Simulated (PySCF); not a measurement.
Precursor series Sc N(CH3)2-Br. Gas-phase values, no solvent. One relaxed conformer stands for each flexible species; it need not be the lowest.

Quantity: redistribution energy (mixed species minus the weighted end members), in kcal/mol.

Level 1: B3LYP-D3(BJ)/def2-TZVP // PBE-D3(BJ)/def2-SVP (PySCF)
Level 2: PBE-D3(BJ)/def2-TZVP // PBE-D3(BJ)/def2-SVP (PySCF)
Level 3: BP86/6-31G* (LANL2DZ on Sc) // PBE-D3(BJ)/def2-SVP (PySCF)
Level 4: M06-2X/6-31G* (LANL2DZ on Sc) // PBE-D3(BJ)/def2-SVP (PySCF)

```
species                                            level 1  level 2  level 3  level 4
-------------------------------------------------  -------  -------  -------  -------
2 of 3 N(CH3)2 replaced by Br: [Sc(N(CH3)2)(Br)2]    -7.39    -7.09    -8.44    -9.77
1 of 3 N(CH3)2 replaced by Br: [Sc(N(CH3)2)2(Br)]    -6.72    -6.68    -8.05    -8.33
```
